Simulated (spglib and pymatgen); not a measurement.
**MgH$_{2}$ structure problem**

```yaml
crystal:
  lattice:
    - [5.30077, 0.00000, 0.00000]
    - [0.00000, 3.11333, 0.00000]
    - [0.00000, 0.00000, 5.99679]
  atoms:
    - { symbol: Mg, position: [0.74848, 0.25000, 0.39674] }
    - { symbol: Mg, position: [0.25152, 0.75000, 0.60326] }
    - { symbol: Mg, position: [0.75152, 0.75000, 0.89674] }
    - { symbol: Mg, position: [0.24848, 0.25000, 0.10326] }
    - { symbol: H, position: [0.47739, 0.25000, 0.83309] }
    - { symbol: H, position: [0.52261, 0.75000, 0.16691] }
    - { symbol: H, position: [0.02261, 0.75000, 0.33309] }
    - { symbol: H, position: [0.97739, 0.25000, 0.66691] }
    - { symbol: H, position: [0.63910, 0.75000, 0.57466] }
    - { symbol: H, position: [0.36090, 0.25000, 0.42534] }
    - { symbol: H, position: [0.86090, 0.25000, 0.07466] }
    - { symbol: H, position: [0.13910, 0.75000, 0.92534] }
```

Problem. Write the same structure as an XYZ file.

Solution. 
```xyz
12
Lattice="5.3008 0.0000 0.0000 0.0000 3.1133 0.0000 0.0000 0.0000 5.9968" Properties=species:S:1:pos:R:3 pbc="T T T"
Mg     3.9675     0.7783     2.3792
Mg     1.3332     2.3350     3.6176
Mg     3.9836     2.3350     5.3776
Mg     1.3171     0.7783     0.6192
H      2.5305     0.7783     4.9959
H      2.7702     2.3350     1.0009
H      0.1199     2.3350     1.9975
H      5.1809     0.7783     3.9993
H      3.3877     2.3350     3.4461
H      1.9130     0.7783     2.5507
H      4.5634     0.7783     0.4477
H      0.7373     2.3350     5.5491
```

Structure: Materials Project mp-23712, relaxed with DFT. Worked out with spglib and pymatgen to 0.01 Å.
